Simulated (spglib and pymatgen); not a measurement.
Zr2Cr3Fe in Amm2

Space group Amm2 (No. 38); a = 8.1420 Å, b = 5.0879 Å, c = 8.6845 Å, α = β = γ = 90.00°

```json
[
 {"atom": "Zr", "site": "4c", "symmetry": ".m.", "x": "0.3138", "y": "0.0000", "z": "0.6659"},
 {"atom": "Zr", "site": "4c", "symmetry": ".m.", "x": "0.1918", "y": "0.0000", "z": "0.3332"},
 {"atom": "Cr", "site": "2b", "symmetry": "mm2", "x": "0.5000", "y": "0.5000", "z": "0.6703"},
 {"atom": "Cr", "site": "4d", "symmetry": "m..", "x": "0.0000", "y": "0.2528", "z": "0.0849"},
 {"atom": "Cr", "site": "2a", "symmetry": "mm2", "x": "0.0000", "y": "0.0000", "z": "0.8321"},
 {"atom": "Cr", "site": "4c", "symmetry": ".m.", "x": "0.2529", "y": "0.0000", "z": "0.9998"},
 {"atom": "Fe", "site": "4e", "symmetry": "m..", "x": "0.5000", "y": "0.2478", "z": "0.4150"}
]
```

Task: Describe the stacking of atomic layers parallel to (011) and the surface mesh of an ideal cut.

Result: Surface mesh 5.033 Å × 8.142 Å, angle 90.0°, area 40.98 Å². The stacking repeats (up to a lateral shift) every 4.390 Å. Layers (atoms within 0.1 Å grouped), per mesh:

| layer | height (Å) | atoms | gap to next (Å) |
|---|---|---|---|
| 1 | 0.01 | Fe Zr2 | 0.73 |
| 2 | 0.74 | Cr2 | 0.74 |
| 3 | 1.48 | Cr2 | 0.74 |
| 4 | 2.22 | Fe Cr | 0.73 |
| 5 | 2.95 | Zr2 Cr | 1.45 |

Structure: Materials Project mp-1215757, relaxed with DFT. (spglib and pymatgen; tolerance 0.01 Å.)
